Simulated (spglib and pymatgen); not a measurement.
This cell was written in a non-standard basis with a shifted origin.

```xyz
28
Lattice="7.6600 -2.6740 7.7427 -18.2945 9.7489 -5.6081 -2.3280 -6.7575 10.7990" Properties=species:S:1:pos:R:3 pbc="T T T"
I     -3.9025    -1.5349     5.7549
I    -10.3757    -1.2455    12.4226
I      2.4607    -4.5206     9.2581
I      0.4115    -1.1801     7.0243
I      1.3593    -7.9148    14.4266
I     -9.3099     2.2248     6.8244
I     -0.5839    -4.4460    12.2959
I     -6.1399     2.0302     3.6210
I     -0.6265    -1.6011     2.6547
I     -1.7827    -4.7601     7.9586
I    -10.2851     1.6991     2.5203
I    -13.6865     1.8854     5.7860
La    -3.2572     0.4201     3.0842
La    -9.7940     0.2797     9.5027
La    -6.5430     0.3682     6.5273
La     5.0534    -9.2524    18.3856
La     3.3121    -2.8199     6.5060
La    -9.9172     3.5122    -0.2990
La    -4.6378    -3.1035     8.6479
La   -14.1605    -0.0559     8.5021
La    -7.6266    -3.0304    11.6301
La    -1.2990    -5.9819    15.1804
La   -13.1226     3.4404     2.8474
La    -3.4312    -2.8229    12.9660
Sb    -5.0939    -4.7960    11.2221
Sb   -12.4951     5.1466     0.3188
Sb    -7.1705    -1.3379     9.0560
Sb   -11.5825    -1.6903     7.8844
```

### Question
Find the space group, the conventional cell and the occupied Wyckoff positions.

### Answer
Cubic, point group 432, Pearson symbol cI56; the primitive cell holds 28 atoms. Sites, in one of the equivalent choices of origin:

Space group I4₁32 (No. 214); a = b = c = 12.950 Å, α = β = γ = 90.00°

```
atom  site  symmetry       x       y       z
----  ----  --------  ------  ------  ------
La     24g       ..2  0.1153  0.3653  0.1250
Sb      8a       .32  0.1250  0.1250  0.1250
I      24h       ..2  0.1174  0.1326  0.6250
```

Structure: Materials Project mp-29998, relaxed with DFT. Analysis: spglib and pymatgen, 0.01 Å.
